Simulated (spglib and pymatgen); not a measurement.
Rb2LiTiF6: one structure

```
CELL_PARAMETERS angstrom
      0.00000     4.19773     4.19773
      4.19773     0.00000     4.19773
      4.19773     4.19773     0.00000
ATOMIC_POSITIONS crystal
  Rb 0.25000 0.25000 0.25000
  Rb 0.75000 0.75000 0.75000
  Li 0.50000 0.50000 0.50000
  Ti 0.00000 0.00000 0.00000
  F  0.23905 0.23905 0.76095
  F  0.76095 0.76095 0.23905
  F  0.76095 0.23905 0.23905
  F  0.23905 0.76095 0.76095
  F  0.23905 0.76095 0.23905
  F  0.76095 0.23905 0.76095
```

Task: Give the reciprocal lattice vectors (with 2π) and the volume of the Brillouin zone.

Result: rows in 1/Å:
```
-0.7484   0.7484   0.7484
 0.7484  -0.7484   0.7484
 0.7484   0.7484  -0.7484
```

Zone volume 1.677 Å⁻³.

Task: How many irreducible k-points remain of a Γ-centred 10×10×10 mesh, with time reversal?

Result: 47 of 1000.

Coordinates from mp-1113704 of the Materials Project (computed, not measured). By spglib and pymatgen, symprec 0.01 Å.
